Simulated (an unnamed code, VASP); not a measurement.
# InP: VASP beside the unnamed code

Aim: how closely do two programs agree when they are given the same cell, functional and k mesh?

Calculated with the unnamed code; plane waves, with VASP 6.6.1 beside it; zone-centre phonons at PBEsol with D3(BJ).

## Step 1: The starting structure

It takes space group F-43m (No. 216, cubic). The conventional cell has a = 5.825 Å, b = 5.825 Å, c = 5.825 Å, α = 90.00°, β = 90.00°, γ = 90.00°. Nearest to In lie 4 P at 2.52 Å. Nearest to P lie 4 In at 2.52 Å. Farther neighbours are not listed.

## Step 2: VASP: zone-centre phonons, PBEsol with D3(BJ)

Second derivatives magnify differences that forces hide, and they need a tight electronic threshold.

Lines of VASP's logs that name or quote its potential files are left out.

INCAR

```
SYSTEM = InP
PREC = Accurate
ENCUT = 450
EDIFF = 1E-08
NELM = 100
ISMEAR = 0
SIGMA = 0.03
LREAL = .FALSE.
ALGO = Normal
GGA = PS
IVDW = 12
NBANDS = 15
LORBIT = 11
LWAVE = .FALSE.
LCHARG = .FALSE.
KPAR = 4
IBRION = 6
NFREE = 2
POTIM = 0.015
NSW = 1
ISIF = 2
```

POSCAR

```
InP
1.0
    0.0000000000      2.9124716241      2.9124716241
    2.9124716241      0.0000000000      2.9124716241
    2.9124716241      2.9124716241      0.0000000000
In P
1 1
Direct
    0.0000000000      0.0000000000      0.0000000000
    0.7500000000      0.7500000000      0.7500000000
```

KPOINTS

```
Automatic mesh
0
Gamma
10 10 10
0 0 0
```

PAW data sets: In_d and P (PBE family, release 64).

On the command line:

```
$ mpirun -np 4 vasp_std
```

Numbers of over 12 decimals in the logs are rounded to 6 here.

Output:

```text
[banner, memory and clock lines left out]
running    4 mpi-ranks, on    1 nodes
 distrk:  each k-point on    1 cores,    4 groups
 distr:  one band on    1 cores,    1 groups

 POSCAR found type information on POSCAR InP
 POSCAR found :  2 types and       2 ions
|                                                                             |
|               ----> ADVICE to this user running VASP <----                  |
|                                                                             |
|     You enforced a specific xc type in the INCAR file but a different       |
|     [... a line on the potential file left out ...]
|     I HOPE YOU KNOW WHAT YOU ARE DOING!                                     |
|                                                                             |

 LDA part: xc-table for (Slater+PW92), standard interpolation
 POSCAR, INCAR and KPOINTS ok, starting setup
 FFT: planning ... GRIDC
 FFT: planning ... GRID_SOFT
 FFT: planning ... GRID
 WAVECAR not read
 entering main loop
       N       E                     dE             d eps       ncg     rms          rms(c)
DAV:   1     0.105501196172E+03    0.10550E+03   -0.78372E+03  1424   0.120E+03
DAV:   2    -0.276832570053E+01   -0.10827E+03   -0.10440E+03  1557   0.294E+02
DAV:   3    -0.938630136496E+01   -0.66180E+01   -0.65890E+01  1837   0.745E+01
DAV:   4    -0.955490346751E+01   -0.16860E+00   -0.16856E+00  1781   0.129E+01
DAV:   5    -0.956262454786E+01   -0.77211E-02   -0.77208E-02  2063   0.230E+00    0.566E+00
DAV:   6    -0.918633652225E+01    0.37629E+00   -0.59758E-01  2267   0.145E+01    0.332E+00
DAV:   7    -0.915013496434E+01    0.36202E-01   -0.15470E-01  2013   0.376E+00    0.113E+00
DAV:   8    -0.914736110195E+01    0.27739E-02   -0.15683E-02  1843   0.159E+00    0.350E-01
DAV:   9    -0.914753867725E+01   -0.17758E-03   -0.13115E-03  1881   0.455E-01    0.160E-01
DAV:  10    -0.914758908039E+01   -0.50403E-04   -0.18053E-04  2254   0.150E-01    0.109E-01
DAV:  11    -0.914761356555E+01   -0.24485E-04   -0.33598E-05  1713   0.675E-02    0.229E-02
DAV:  12    -0.914761311027E+01    0.45528E-06   -0.68143E-06  1851   0.423E-02    0.127E-02
DAV:  13    -0.914761312125E+01   -0.10981E-07   -0.59263E-07  1725   0.541E-03    0.104E-02
DAV:  14    -0.914761318831E+01   -0.67060E-07   -0.13743E-07  1704   0.400E-03    0.200E-03
DAV:  15    -0.914761317727E+01    0.11038E-07   -0.97332E-09  1385   0.106E-03    0.116E-03
DAV:  16    -0.914761318079E+01   -0.35177E-08   -0.14041E-09   936   0.416E-04
   1 F= -.97556900E+01 E0= -.97556900E+01  d E =-.618819E-20
[...]
2 F= -.97547460E+01 E0= -.97547460E+01  d E =-.900028E-18
[...]
3 F= -.97547459E+01 E0= -.97547459E+01  d E =-.911767E-18
[...]
4 F= -.97547433E+01 E0= -.97547433E+01  d E =-.912279E-18
 Finite differences progress:
  Degree of freedom:   2/  2
  Displacement:        1/  2
  Total:               3/  4
 bond charge predicted
       N       E                     dE             d eps       ncg     rms          rms(c)
DAV:   1    -0.914496786650E+01    0.16991E-02   -0.25551E-01  5151   0.218E+00    0.244E-01
DAV:   2    -0.914676479116E+01   -0.17969E-02   -0.20407E-02  6814   0.945E-01    0.746E-02
DAV:   3    -0.914667747770E+01    0.87313E-04   -0.37190E-04  6068   0.170E-01    0.334E-02
DAV:   4    -0.914666698294E+01    0.10495E-04   -0.79812E-05  6839   0.802E-02    0.119E-02
DAV:   5    -0.914666703245E+01   -0.49508E-07   -0.15422E-05  6117   0.281E-02    0.748E-03
DAV:   6    -0.914666703911E+01   -0.66639E-08   -0.12825E-06  6448   0.106E-02    0.368E-03
DAV:   7    -0.914666698493E+01    0.54181E-07   -0.24260E-07  6425   0.463E-03    0.102E-03
DAV:   8    -0.914666698252E+01    0.24152E-08   -0.69020E-08  7200   0.158E-03
   5 F= -.97547434E+01 E0= -.97547434E+01  d E =-.912558E-18
 Finite differences progress:
  Degree of freedom:   2/  2
  Displacement:        2/  2
  Total:               4/  4
```

Hardware: 4 MPI ranks of AMD EPYC 9R45 (Zen 5), shared host.

From OUTCAR (step 2):

```text
ion  position               nearest neighbor table
   1  0.000  0.000  0.000-   2 2.52   2 2.52   2 2.52   2 2.52
   2  0.750  0.750  0.750-   1 2.52   1 2.52   1 2.52   1 2.52

  LATTYP: Found a face centered cubic cell.
 ALAT       =     5.8249432482

 Subroutine GETGRP returns: Found 24 space group operations
 (whereof 24 operations were pure point group operations)

The static configuration has the point symmetry T_d .

 Found     47 irreducible k-points:

   k-points           NKPTS =     47   k-points in BZ     NKDIM =     47   number of bands    NBANDS=     15

   dimension x,y,z NGX =    28 NGY =   28 NGZ =   28
   dimension x,y,z NGXF=    56 NGYF=   56 NGZF=   56

   ENCUT  =  450.0 eV  33.07 Ry    5.75 a.u.   7.12  7.12  7.12*2*pi/ulx,y,z

   NELECT =      18.0000    total number of electrons

 k-points in reciprocal lattice and weights: Automatic mesh
   0.00000000  0.00000000  0.00000000       0.001
   0.10000000  0.00000000  0.00000000       0.008
   0.20000000  0.00000000  0.00000000       0.008
   0.30000000  0.00000000  0.00000000       0.008
   0.40000000  0.00000000  0.00000000       0.008
   0.50000000  0.00000000  0.00000000       0.004
   0.10000000  0.10000000  0.00000000       0.006
   0.20000000  0.10000000  0.00000000       0.024
   0.30000000  0.10000000  0.00000000       0.024
[...]
-0.30000000  0.40000000  0.20000000       0.024
  -0.30000000  0.50000000  0.20000000       0.012

 Edisp (eV)   -0.60808

 average (electrostatic) potential at core
       1 -95.3125       2 -82.5632

 E-fermi :   5.4902

 k-point     1 :       0.0000    0.0000    0.0000
  band No.  band energies     occupation
    ...
      5      -8.7290      2.00000
      6      -6.3813      2.00000
      7       5.2685      2.00000
      8       5.2973      2.00000
      9       5.3244      2.00000
     10       6.0109      0.00000
     11       9.2946      0.00000
     12       9.3106      0.00000
     13       9.3284      0.00000
     14      13.7386      0.00000
    ...

 k-point     2 :       0.1000    0.0000    0.0000
  band No.  band energies     occupation
    ...
      5      -8.7290      2.00000
      6      -6.2618      2.00000
      7       4.1293      2.00000
      8       5.1383      2.00000
      9       5.1778      2.00000
     10       6.7972      0.00000
     11       9.3713      0.00000
     12       9.4956      0.00000
     13       9.5232      0.00000
     14      14.2291      0.00000
    ...

 k-point     3 :       0.2000    0.0000    0.0000
  band No.  band energies     occupation
    ...
      5      -8.7277      2.00000
      6      -5.9187      2.00000
      7       2.5584      2.00000
      8       4.8445      2.00000
      9       4.8876      2.00000
     10       7.0932      0.00000
     11       9.8635      0.00000
     12       9.9108      0.00000
     13      10.0314      0.00000
     14      13.7922      0.00000
    ...

 Edisp (eV)   -0.60808

  Total       0.00152     0.00431     0.00431     0.00000    -0.13446     0.00000
  in kB       0.04933     0.13973     0.13973     0.00000    -4.35996     0.00000
  external pressure =        0.11 kB  Pullay stress =        0.00 kB

  energy-cutoff  :      450.00
  volume of cell :       49.41
      direct lattice vectors                 reciprocal lattice vectors
     0.000000000  2.912471624  2.912471624    -0.171675492  0.171675492  0.171675492
     2.912471624  0.000000000  2.912471624     0.171675492 -0.171675492  0.171675492
     2.912471624  2.912471624  0.000000000     0.171675492  0.171675492 -0.171675492

 POSITION                                       TOTAL-FORCE (eV/Angst)
 -----------------------------------------------------------------------------------
      0.00000      0.00000      0.00000        -0.126184     -0.000000     -0.000000
      4.35371      4.36871      4.36871         0.126184      0.000000      0.000000
 -----------------------------------------------------------------------------------
    total drift:                               -0.000034     -0.000000      0.000000

  FREE ENERGIE OF THE ION-ELECTRON SYSTEM (eV)
  ---------------------------------------------------
  free  energy   TOTEN  =        -9.7547433828 eV

  energy  without entropy=       -9.7547433828  energy(sigma->0) =       -9.75474338

 Eigenvectors and eigenvalues of the dynamical matrix
 ----------------------------------------------------

   1 f  =    9.179718 THz    57.677869 2PiTHz  306.202431 cm-1    37.964246 meV
             X         Y         Z           dx          dy          dz
      0.000000  0.000000  0.000000    -0.460684    0.000000    0.000000
      4.368707  4.368707  4.368707     0.887564    0.000000    0.000000

   2 f  =    9.179718 THz    57.677869 2PiTHz  306.202431 cm-1    37.964246 meV
             X         Y         Z           dx          dy          dz
      0.000000  0.000000  0.000000     0.000000   -0.460684    0.000000
      4.368707  4.368707  4.368707     0.000000    0.887564    0.000000

   3 f  =    9.179718 THz    57.677869 2PiTHz  306.202431 cm-1    37.964246 meV
             X         Y         Z           dx          dy          dz
      0.000000  0.000000  0.000000     0.000000    0.000000   -0.460684
      4.368707  4.368707  4.368707     0.000000    0.000000    0.887564

   4 f/i=    0.002477 THz     0.015563 2PiTHz    0.082619 cm-1     0.010243 meV
             X         Y         Z           dx          dy          dz
      0.000000  0.000000  0.000000    -0.887564    0.000000    0.000000
      4.368707  4.368707  4.368707    -0.460684    0.000000    0.000000

   5 f/i=    0.002477 THz     0.015563 2PiTHz    0.082619 cm-1     0.010243 meV
             X         Y         Z           dx          dy          dz
      0.000000  0.000000  0.000000     0.000000    0.887564    0.000000
      4.368707  4.368707  4.368707     0.000000    0.460684    0.000000

   6 f/i=    0.002477 THz     0.015563 2PiTHz    0.082619 cm-1     0.010243 meV
             X         Y         Z           dx          dy          dz
      0.000000  0.000000  0.000000     0.000000    0.000000    0.887564
      4.368707  4.368707  4.368707     0.000000    0.000000    0.460684

 ELASTIC MODULI CONTR FROM IONIC RELAXATION (kBar)
 Direction    XX          YY          ZZ          XY          YZ          ZX
 --------------------------------------------------------------------------------
 XX          -0.0000      0.0000      0.0000      0.0000     -0.0000      0.0000
 YY           0.0000     -0.0000      0.0000      0.0000      0.0000     -0.0000
 ZZ           0.0000      0.0000     -0.0000     -0.0000      0.0000      0.0000
 XY           0.0000      0.0000     -0.0000   -310.5288      0.0000      0.0000
 YZ          -0.0000      0.0000      0.0000      0.0000   -310.5288      0.0000
 ZX           0.0000     -0.0000      0.0000      0.0000      0.0000   -310.5288
 --------------------------------------------------------------------------------

 total charge
# of ion       s       p       d       tot
------------------------------------------
    1        0.831   0.796   9.904  11.531
    2        1.027   1.488   0.000   2.516
--------------------------------------------------
tot          1.858   2.285   9.904  14.047

[... 3 further parts left out ...]
```

CONTCAR:

```
InP
   1.00000000000000
     0.0000000000000000    2.9124716241000002    2.9124716241000002
     2.9124716241000002    0.0000000000000000    2.9124716241000002
     2.9124716241000002    2.9124716241000002    0.0000000000000000
  In              P
     1     1
Direct
     0.0000000000000000    0.0000000000000000    0.0000000000000000
     0.7525751323851329    0.7474248676148674    0.7474248676148675
```

## Step 3: unnamed code: zone-centre phonons, PBEsol with D3(BJ)

The unnamed code runs on its default PAW (the set named soft_2) files.

The same cell, functional, mesh and smearing now go to the unnamed code, which takes its cutoff from its data sets.

input.yaml

```yaml
crystal:
  lattice:
    - [0.0, 2.9124716241, 2.9124716241]
    - [2.9124716241, 0.0, 2.9124716241]
    - [2.9124716241, 2.9124716241, 0.0]
  atoms:
    - { symbol: In, position: [0.0, 0.0, 0.0] }
    - { symbol: P, position: [0.75, 0.75, 0.75] }
hamiltonian:
  xc: pbesol
  pseudopotentials: { kind: paw }
  dispersion: d3bj
kpoints:
  mp_grid: { grid: [10, 10, 10] }
scf:
  occupations: { method: gaussian, width: 0.03 }
phonons:
  method: dfpt
  qpoints: [[0, 0, 0]]
```

On the command line:

```
$ dft run input.yaml --threads 4 --pin off --max-ram 9216MiB --backend cpu --events-out ev --progress --plain --runs-dir out
```

Output:

```text
zone centre: on kpoints.mp_grid the ground state, and the responses unless they are solved on pairs of k-points, stand on 102 of the mesh's 1000 k-points, reduced under 8 symmetry operations, with k and −k counted as one. Each operation leaves every solved displacement unchanged or reverses it
Engine: dft, aarch64-unknown-linux-gnu
Pseudopotentials: kind: paw
Pseudopotential: In, paw, valence charge 13, recommended cutoff 420 eV (normal), In.paw
Pseudopotential: P, paw, valence charge 5, recommended cutoff 420 eV (normal), P.paw
Functional definition: PBEsol
  exchange = pbesol_x
  correlation = pbesol_c
Crystal: 2 atoms, lattice volume = 49.410 Å³
Basis set: ecut = 420 eV, 941 PW (Γ), exchange–correlation on 60×60×60 points (8 copies of the dense FFT grid, shifted against one another)
Bands: 13, of which v1, the nominal top of the filled ones, is band 9 counted from 1 (8 counted from 0)
Symmetry: 24 space group operations
k-points: 102 of 1000 (irreducible under 8 space group operations, time reversal used)
Non-local potential: In, projectors of the file, l = 0: 2, l = 1: 2, l = 2: 2, l = 3: 2
Non-local potential: P, projectors of the file, l = 0: 2, l = 1: 2, l = 2: 2
PAW form: soft (Blöchl's): semilocal exchange-correlation on the pseudo side does not see the compensation charge
PAW frozen core: In, regenerated for the run's functional, and the local potential with it (the file was generated under x = pbe(κ = 0.804, μ = 0.219515), c = pbe(β = 0.066725))
PAW frozen core: P, regenerated for the run's functional, and the local potential with it (the file was generated under x = pbe(κ = 0.804, μ = 0.219515), c = pbe(β = 0.066725))
PAW one-centre angular grid: In, 590 points (default); XC on 64 Gauss nodes
PAW one-centre angular grid: P, 110 points (default); XC on 64 Gauss nodes
Initial density: superposition of atomic densities (neutral atoms: chi_scale 0, normalization atom), corrected by the library's trained network
Initial wavefunctions: pseudopotential atomic-orbital guess
Functional: x = pbesol(κ = 0.804, μ = 0.123457), c = pbesol(β = 0.046)
SCF iter   1: F=—  HF=-6266.476964 eV  |F-HF|=—  |Δ(HF+E_count)|=         —  Δρ=5.44e-3  dr2=2.59e-2  ethr=1.77e-3  ⟨swp⟩=6.6  Hψ=9147  notcnv=0
preconditioner: auto → none  [insulator: Δε(μ)=0.673 eV  Ē_g=14.705 eV  σ=0.030 eV  W_gap=1.00  n_scr=14 (ndim 8)  ℏωp=22.4 eV  f_vac=0.017  D(μ)=0.00/eV (n_scr^D=0)  ε∞_Penn≈3.3]
SCF iter   2: F=—  HF=-6266.467484 eV  |F-HF|=—  |Δ(HF+E_count)|=   9.48e-3  Δρ=1.88e-3  dr2=1.56e-3  ethr=1.44e-4  ⟨swp⟩=3.1  Hψ=3052  notcnv=0
SCF iter   3: F=—  HF=-6266.467071 eV  |F-HF|=—  |Δ(HF+E_count)|=   4.13e-4  Δρ=5.13e-4  dr2=1.53e-4  ethr=8.67e-6  ⟨swp⟩=2.0  Hψ=2611  notcnv=0
SCF iter   4: F=—  HF=-6266.467082 eV  |F-HF|=—  |Δ(HF+E_count)|=   1.07e-5  Δρ=2.27e-4  dr2=2.26e-5  ethr=8.47e-7  ⟨swp⟩=2.0  Hψ=1553  notcnv=0
SCF iter   5: F=—  HF=-6266.467092 eV  |F-HF|=—  |Δ(HF+E_count)|=   9.82e-6  Δρ=3.50e-5  dr2=8.68e-7  ethr=1.26e-7  ⟨swp⟩=2.0  Hψ=1586  notcnv=0
SCF iter   6: F=—  HF=-6266.467094 eV  |F-HF|=—  |Δ(HF+E_count)|=   1.95e-6  Δρ=3.45e-6  dr2=4.20e-9  ethr=4.82e-9  ⟨swp⟩=2.1  Hψ=1725  notcnv=0
SCF iter   7: F=—  HF=-6266.467094 eV  |F-HF|=—  |Δ(HF+E_count)|=   1.51e-9  Δρ=3.86e-7  dr2=8.43e-11  ethr=2.34e-11  ⟨swp⟩=2.9  Hψ=2436  notcnv=0
SCF iter   8: F=—  HF=-6266.467094 eV  |F-HF|=—  |Δ(HF+E_count)|=  3.09e-11  Δρ=1.30e-7  dr2=1.06e-11  ethr=1.00e-12  ⟨swp⟩=8.1  Hψ=7633  notcnv=0
SCF iter   9: F=-6266.467094 eV  HF=-6266.467094 eV  |F-HF|=3.64e-12  |Δ(HF+E_count)|=  9.09e-13  Δρ=3.91e-8  dr2=1.13e-12  ethr=1.00e-12  ⟨swp⟩=5.9  Hψ=5001  notcnv=0
SCF 1 converged in 9 iterations: F = -6266.467094 eV  dr2 = 1.13e-12
  greatest PAW one-centre occupation: 0.981 electrons in one spin orbital (limit 2), on the In atom at site 0 (counted from 0), in its partial waves of l = 2
DFPT response loops at Γ: preconditioner auto → none (the input reference at scf.mixing.eps_inf says where Resta's filter doesn't serve); β = 0.50; Broyden in place of MSR1
SCF converged after 9 iterations
Free energy (F): -6266.467094 eV
Harris-Foulkes:  -6266.467094 eV  (|F-HF|=3.64e-12)
Internal energy: -6266.467094 eV  (E = F + TS)
E sigma→0 (E₀):  -6266.467094 eV
Fermi energy:    7.489386 eV
--- Per-component energies (eV) ---
  E_band       = -50.467010
  E_kinetic    = 314.260964
  E_local      = -1387.804879  (includes V_loc(G=0)·N_el)
  E_nonlocal   = 402.876719
  E_hartree    = 546.314295
  E_xc         = -274.464694
  E_vxc        = -160.627178  (∫ρ·V_xc dr)
  E_paw        = -4639.058729  (= ΣΔE_a)
  E_vpaw       = -311.801248  (= ΣTr[D̂ρ^β])
  E_aug_tail   = 0.000029  (compensation charges beyond the density's cutoff)
  E_ewald      = -1228.264545
  E_disp       = -0.608253  (pairwise vdW)
  E_core_change = 0.281999  (= ΣΔE_core)
  E_smearing   = -0.000000  (= −TS)
  E_closure    = -0.000000  (closes the sum)
  Σ components = -6266.467094   (vs F -6266.467094, Δ=0.00e0)
--- Band table (eV; the first three rows and the last of 102) ---
  k-point 0: bands = [... 5 lower, -4.5442, 7.1308, 7.1308, 7.1308, 7.8466, 11.1408, 11.1408, 11.1408]
  k-point 1: bands = [... 5 lower, -4.4248, 5.9488, 7.0000, 7.0000, 8.6332, 11.2109, 11.3347, 11.3347]
  k-point 2: bands = [... 5 lower, -4.0814, 4.3768, 6.7053, 6.7053, 8.9385, 11.7190, 11.7190, 11.8627]
  k-point 101: bands = [... 5 lower, -1.9679, 1.3774, 4.1095, 4.1328, 10.8176, 11.1599, 13.2333, 13.6268]
--- Phonons (Γ-DFPT): 2 representative perturbations + reference, on 102 of 1000 k-points (Σ response iterations 6) ---
  k mesh reduced under 8 symmetry operations, with k and −k counted as one. Each operation leaves every solved displacement unchanged or reverses it
  ASR residual: 5.058e-5 → 0.000e0 eV/Å²; symmetrization residual: 6.595e-6 eV/Å²
  pairwise dispersion correction: d3bj (s6 = 1.0, s8 = 2.9491, a1 = 0.4466, a2_bohr = 6.1742), with the weights of each atom's references fixed at the reference crystal's, and the forces and stress that the weights' published response gives there kept as a pressure on the atom's counted neighbours (hamiltonian.dispersion)
  ASR residual per site (eV/Å²): 1.04e-5 5.06e-5
  Γ frequencies (cm⁻¹): 0.00 0.00 0.00 307.20 307.20 307.20
  non-analytic LO–TO correction: not included (Born effective charges unavailable; polar crystals: no LO–TO splitting at Γ)
--- Phonons (arbitrary-q DFPT): 1 explicit q-point ---
  q = [0, 0, 0] (of the zone-centre solve; hermiticity 1.56e-6, symmetrization 1.06e-13): -0.00 0.00 0.00 307.20 307.20 307.20
  sum rule: each row above includes the acoustic sum rule's correction from the zone centre's row sums; it moved no ω² by more than (0.67 cm⁻¹)²
```

The job ended after 4.9 s (4 threads of Arm Neoverse V2, shared host; peak memory 0.53 GiB; 18 s of CPU time).

## Step 4: Side by side

Known differences besides the PAW data sets themselves: the cutoff is 420 eV in the unnamed code and 450 eV in VASP; the unnamed code makes its cores anew for this functional, VASP keeps those of its PBE data sets; VASP leaves aspherical gradient terms in its spheres out (LASPH is not set), the unnamed code keeps them; the unnamed code takes the dispersion share of the force constants at frozen C6 weights, VASP differentiates the full forces; VASP uses finite displacements, the unnamed code perturbation theory. Total energies have different zeros and are not compared.

The two programs side by side:

| quantity | unnamed code | VASP | difference |
| --- | --- | --- | --- |
| mode 4 to 6 (cm⁻¹) | 307.2 | 306.2 | +0.33 % |

## Step 5: Summary of results

```
difference in mode 4 to 6 (zone-centre phonons, PBEsol with D3(BJ)) : 0.33 %
```

In words: The difference in mode 4 to 6 is 0.33 % (zone-centre phonons, PBEsol with D3(BJ)), within the 3 % picked in this series as the mark of a large difference. Differences of this kind measure data sets and numerical settings, not the functional's error against experiment.

[Lines on the potential files, build, host, timing and source positions are cut from VASP's logs without a mark.]

[Logs are printed without paths, hosts, clocks, repeated set-up lines and the standing remarks that a program may print on its own settings, such as how far it seeks lower states.]

[Hosts, paths, dates, database ids (printed as entryN), source tags and the programs' standing remarks are cut or masked in the printed files.]
